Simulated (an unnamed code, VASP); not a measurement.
# HfSeS: VASP beside the unnamed code, part 2 of 2

Aim: how closely do two programs agree when they are given the same cell, functional and k mesh? Of the first pair: The structure shown is the start of the unnamed-code relaxation below; VASP solves that cell, so the two are compared at the walk's first step.

VASP 6.6.1 and the unnamed code.

So far: The structure; the unnamed code: relaxation, PBEsol with D3(BJ); VASP: single point, PBEsol with D3(BJ), start cell, pair 1.

### 3. VASP: single point, PBEsol with D3(BJ), start cell, pair 1 (continued)

Level of this step: PBEsol with D3(BJ); plane waves and PAW (Hf_pv, S, Se) (VASP).

Numbers of over 12 decimals in the logs are rounded to 6 here.

OUTCAR, selected parts (step 3):

```text
ion  position               nearest neighbor table
   1  0.000  0.000  0.500-   3 2.61   2 2.61   3 2.61   2 2.61   3 2.61   2 2.61
   2  0.333  0.667  0.545-   1 2.61   1 2.61   1 2.61
   3  0.667  0.333  0.455-   1 2.61   1 2.61   1 2.61

  LATTYP: Found a hexagonal cell.
 ALAT       =     3.7050000000
 C/A-ratio  =     8.9608636977

 Subroutine GETGRP returns: Found  6 space group operations
 (whereof  6 operations were pure point group operations)

The static configuration has the point symmetry C_3v.

 Found      7 irreducible k-points:

   k-points           NKPTS =      7   k-points in BZ     NKDIM =      7   number of bands    NBANDS=     17

   dimension x,y,z NGX =    24 NGY =   24 NGZ =  224
   dimension x,y,z NGXF=    48 NGYF=   48 NGZF=  448

   ENCUT  =  400.0 eV  29.40 Ry    5.42 a.u.   6.04  6.04 54.14*2*pi/ulx,y,z

   NELECT =      22.0000    total number of electrons

 k-points in reciprocal lattice and weights: Automatic mesh
   0.00000000  0.00000000  0.00000000       0.028
   0.16666667 -0.00000000  0.00000000       0.167
   0.33333333  0.00000000  0.00000000       0.167
   0.50000000  0.00000000  0.00000000       0.083
   0.16666667  0.16666667  0.00000000       0.167
   0.33333333  0.16666667  0.00000000       0.333
   0.33333333  0.33333333  0.00000000       0.056

 dipolmoment           0.000000      0.000000      0.039394 electrons x Angstroem

 average (electrostatic) potential at core
       1 -46.8106       2 -94.8435       3 -61.6051

 E-fermi :  -3.9272

 k-point     1 :       0.0000    0.0000    0.0000
  band No.  band energies     occupation
    ...
      7      -6.9455      2.00000
      8      -6.9455      2.00000
      9      -5.3715      2.00000
     10      -4.3723      2.00000
     11      -4.3723      2.00000
     12      -2.6731      0.00000
     13      -2.6731      0.00000
     14      -2.0842      0.00000
     15       0.3766      0.00000
     16       1.0242      0.00000
    ...

 k-point     2 :       0.1667   -0.0000    0.0000
  band No.  band energies     occupation
    ...
      7      -7.5014      2.00000
      8      -6.8139      2.00000
      9      -5.9914      2.00000
     10      -5.0037      2.00000
     11      -4.9634      2.00000
     12      -2.8215      0.00000
     13      -1.9046      0.00000
     14      -1.4876      0.00000
     15       0.0442      0.00000
     16       0.9125      0.00000
    ...

 k-point     3 :       0.3333    0.0000    0.0000
  band No.  band energies     occupation
    ...
      7      -7.7240      2.00000
      8      -7.0135      2.00000
      9      -6.7219      2.00000
     10      -5.4783      2.00000
     11      -5.3902      2.00000
     12      -3.3160      0.00000
     13      -1.1095      0.00000
     14      -0.8684      0.00000
     15       0.8098      0.00000
     16       1.1814      0.00000
    ...

 Edisp (eV)   -0.59414

  Total      -1.72141    -1.72141    -0.68916     0.00000     0.00000    -0.00000
  in kB      -6.98795    -6.98795    -2.79759     0.00000     0.00000    -0.00000
  external pressure =       -5.59 kB  Pullay stress =        0.00 kB

  energy-cutoff  :      400.00
  volume of cell :      394.68
      direct lattice vectors                 reciprocal lattice vectors
     3.705000000  0.000000000  0.000000000     0.269905533  0.155830038  0.000000000
    -1.852500000  3.208624000  0.000000000     0.000000000  0.311660076  0.000000000
     0.000000000  0.000000000 33.200000000     0.000000000  0.000000000  0.030120482

 POSITION                                       TOTAL-FORCE (eV/Angst)
 -----------------------------------------------------------------------------------
      0.00000      0.00000     16.60000        -0.000000     -0.000000      1.834746
      0.00000      2.13908     18.10000         0.000000      0.000000     -1.138214
      1.85250      1.06954     15.10000        -0.000000     -0.000000     -0.696532
 -----------------------------------------------------------------------------------
    total drift:                               -0.000000     -0.000058      0.000343

  FREE ENERGIE OF THE ION-ELECTRON SYSTEM (eV)
  ---------------------------------------------------
  free  energy   TOTEN  =       -23.5399774855 eV

  energy  without entropy=      -23.5399774855  energy(sigma->0) =      -23.53997749

 vacuum level on the upper side and lower side of the slab         1.928         1.328

 total charge
# of ion       s       p       d       tot
------------------------------------------
    1        0.309   6.499   1.431   8.239
    2        1.337   2.365   0.000   3.702
    3        1.458   2.457   0.032   3.947
--------------------------------------------------
tot          3.104  11.321   1.463  15.888

[... 3 further parts left out ...]
```

### 4. Comparison

Known differences besides the potentials themselves: the unnamed code cuts the interaction across the vacuum, VASP repeats the sheet with a dipole correction (LDIPOL); the data sets hold 48 valence electrons in the unnamed code (on its PAW soft_1 files) and 22 in VASP; the cutoff is 420 eV in the unnamed code and 400 eV in VASP; the unnamed code makes its cores anew for this functional, VASP keeps those of its PBE data sets. Total energies have different zeros and are not compared.

Forces (eV/Å; atoms numbered as in POSCAR):

```
atom       unnamed x, y, z          VASP x, y, z
 Hf1   0.000, 0.000, 1.821   0.000, 0.000, 1.835
  S2  0.000, 0.000, -1.090  0.000, 0.000, -1.138
 Se3  0.000, 0.000, -0.731  0.000, 0.000, -0.697
```

The forces differ by 20 meV/Å r.m.s., which is 2.7 % of the r.m.s. force of 0.756 eV/Å (both taken over all components). Where the cell holds vacuum, a pressure given here is an average over it and none of the material.

### 5. The unnamed code: relaxation, PBEsol with D3(BJ)

This run makes the geometry at which the two programs are then compared.

The structure compared here is the end of the unnamed-code relaxation.

This is the run of step 2 again, met here at its other cell.

### 6. VASP: single point, PBEsol with D3(BJ), relaxed cell, pair 2

The same cell, functional, mesh and smearing now go to VASP, with its own data sets.

File INCAR:

```
SYSTEM = HfSeS
PREC = Accurate
ENCUT = 400
EDIFF = 1E-06
NELM = 120
ISMEAR = -1
SIGMA = 0.02
LREAL = .FALSE.
ALGO = Normal
GGA = PS
IVDW = 12
NBANDS = 17
LASPH = .TRUE.
LORBIT = 11
LWAVE = .FALSE.
LCHARG = .FALSE.
ISIF = 2
LDIPOL = .TRUE.
IDIPOL = 3
DIPOL = 0.5 0.5 0.5
LVHAR = .TRUE.
GGA_COMPAT = .FALSE.
EFERMI = MIDGAP
NELMDL = -8
KPAR = 2
```

File POSCAR:

```
HfSeS
1.0
    3.6304089026      0.0000000000      0.0000000000
   -1.8152044513      3.1440263358      0.0000000000
    0.0000000000      0.0000000000     33.2000000000
Hf S Se
1 1 1
Direct
    0.0000000000      0.0000000000      0.5022732156
    0.3333333333      0.6666666667      0.5444066216
    0.6666666667      0.3333333333      0.4533201628
```

File KPOINTS:

```
Automatic mesh
0
Gamma
6 6 1
0 0 0
```

PAW data sets: Hf_pv, S and Se (PBE family, release 64).

Launch:

```console
$ mpirun -np 2 vasp_std
```

The log of the run:

```text
[banner, memory and clock lines left out]
running    2 mpi-ranks, on    1 nodes
[...]
[... a notice as in an earlier step ...]

 LDA part: xc-table for (Slater+PW92), standard interpolation
 POSCAR, INCAR and KPOINTS ok, starting setup
[...]
entering main loop
       N       E                     dE             d eps       ncg     rms          rms(c)
DAV:   1     0.104219138495E+03    0.10422E+03   -0.81860E+03   318   0.728E+02
DAV:   2    -0.115275891150E+02   -0.11575E+03   -0.11258E+03   326   0.152E+02
DAV:   3    -0.243746505640E+02   -0.12847E+02   -0.12756E+02   351   0.521E+01
DAV:   4    -0.245436398482E+02   -0.16899E+00   -0.16861E+00   323   0.758E+00
[...]
DAV:  24    -0.230658845676E+02   -0.56023E-05   -0.17373E-07   252   0.119E-03    0.961E-04
DAV:  25    -0.230658857609E+02   -0.11933E-05   -0.13189E-08   256   0.420E-04    0.710E-04
DAV:  26    -0.230658865575E+02   -0.79660E-06   -0.10301E-08   235   0.281E-04
   1 F= -.23684238E+02 E0= -.23684238E+02  d E =-.621044E-07
```

OUTCAR, selected parts (step 6):

```text
 Edisp (eV)   -0.61835

  Total      -0.16102    -0.16102    -0.14384     0.00000     0.00000    -0.00000
  in kB      -0.68077    -0.68077    -0.60814     0.00000     0.00000    -0.00000
  external pressure =       -0.66 kB  Pullay stress =        0.00 kB

 POSITION                                       TOTAL-FORCE (eV/Angst)
 -----------------------------------------------------------------------------------
      0.00000      0.00000     16.67547         0.000000      0.000000      0.007641
     -0.00000      2.09602     18.07430        -0.000000      0.000000     -0.042401
      1.81520      1.04801     15.05023         0.000000     -0.000000      0.034759
 -----------------------------------------------------------------------------------
    total drift:                               -0.000000     -0.000000     -0.000063

  FREE ENERGIE OF THE ION-ELECTRON SYSTEM (eV)
  ---------------------------------------------------
  free  energy   TOTEN  =       -23.6842378336 eV

  energy  without entropy=      -23.6842377715  energy(sigma->0) =      -23.68423780

[... 1 part as in an earlier step ...]

[... 2 further parts left out ...]
[key lines of the parts left out:]
E-fermi :  -3.6915
```

### 7. Differences

What differs besides the data sets and the points named for the pairs above, as far as they apply: the data sets hold 48 valence electrons in the unnamed code (on its PAW soft_1 files) and 22 in VASP. Total energies have different zeros and are not compared.

Compared:

```
              quantity  unnamed  VASP  difference
gap on the k mesh (eV)   0.548  0.564      -0.016
```

The largest component of a force difference here is 42 meV/Å. A gap on the mesh is an upper bound, since the band edges may lie between its points; neither run holds spin-orbit coupling, which can move the band edges of a compound of Hf. Where the cell holds vacuum, a pressure given here is an average over it and none of the material.

### 8. Outcome

```
r.m.s. force difference (single point, PBEsol with D3(BJ), start cell, pair 1)   : 2.7 % of the r.m.s. force
r.m.s. force difference (single point, PBEsol with D3(BJ), relaxed cell, pair 2) : 18 meV/Å
```

The r.m.s. force difference is 18 meV/Å (single point, PBEsol with D3(BJ), relaxed cell, pair 2), beyond the 12 meV/Å picked in this series as the mark of a large difference. The data sets hold unlike numbers of valence electrons (48 in the unnamed code and 22 in VASP), so part of the differences may come from the potentials. What causes the difference of the single point, PBEsol with D3(BJ), relaxed cell, pair 2 pair stays open here. How closely two codes agree says nothing of how well the functional describes the real material.

[Lines on the potential files, build, host, timing and source positions are cut from VASP's logs without a mark.]

[Logs are printed without paths, hosts, clocks, repeated set-up lines and the standing remarks that a program may print on its own settings, such as how far it seeks lower states.]

[Hosts, paths, dates, database ids (printed as entryN), source tags and the programs' standing remarks are cut or masked in the printed files.]

[VASP runs that did not converge can be left out without a line of their own.]
